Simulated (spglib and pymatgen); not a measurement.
Simulated powder pattern, Cu Kα, λ = 1.54184 Å (kinematic, ideal powder, no thermal factors, no anomalous dispersion; the 14 strongest lines at most, above 1 %, up to 2θ = 90°):

| 2θ (°) | I/Imax (%) |
|---|---|
| 10.53 | 92 |
| 29.04 | 37 |
| 29.05 | 100 |
| 29.21 | 54 |
| 31.95 | 43 |
| 32.42 | 33 |
| 33.07 | 56 |
| 34.40 | 87 |
| 37.16 | 69 |
| 39.09 | 36 |
| 44.97 | 76 |
| 48.99 | 64 |
| 54.82 | 43 |
| 56.11 | 47 |

Question: Which structure gives this pattern?
A. Ba2Ni5Ge4, C2/m (No. 12), a = 12.4756 Å, b = 4.0316 Å, c = 9.5547 Å, α = γ = 90.00°, β = 118.42°
B. La(NiGe)2, I4/mmm (No. 139), a = b = 4.1843 Å, c = 9.8816 Å, α = β = γ = 90.00°
C. BaNiSn3, I4mm (No. 107), a = b = 4.8380 Å, c = 11.0111 Å, α = β = γ = 90.00°
D. LaNiGe3, I4mm (No. 107), a = b = 4.4021 Å, c = 9.6821 Å, α = β = γ = 90.00°

Answer: A, Ba2Ni5Ge4, C2/m (No. 12), a = 12.4756 Å, b = 4.0316 Å, c = 9.5547 Å, α = γ = 90.00°, β = 118.42°

Other candidates: LaNiGe3, DFT-relaxed, Materials Project mp-1207245; BaNiSn3, DFT-relaxed, Materials Project mp-11879; La(NiGe)2, DFT-relaxed, Materials Project mp-19979.

Coordinates from mp-1095498 of the Materials Project (computed, not measured). Worked out with spglib and pymatgen to 0.01 Å.
